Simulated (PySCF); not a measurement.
Bonds broken one at a time in the series Si Br-H. Gas-phase values, no solvent. Strings in code marks are SMILES.

All values below come from PySCF with B3LYP-D3(BJ)/def2-TZVP. B3LYP has the VWN-RPA correlation part, as in Gaussian. 

```
species                              dipole moment (D)
-----------------------------------  -----------------
whole molecule (`Br[Si](Br)(Br)Br`)               0.00
radical fragment (`Br[Si](Br)Br`)                 0.50
radical fragment (`[Br]`)                         0.00
whole molecule (`[SiH](Br)(Br)Br`)                0.69
whole molecule (`Br[SiH2]Br`)                     1.14
radical fragment (`[SiH2]Br`)                        ?
```

Task: Fill in the missing entries.

Result: 
- radical fragment (`[SiH2]Br`), dipole moment (D): 1.18
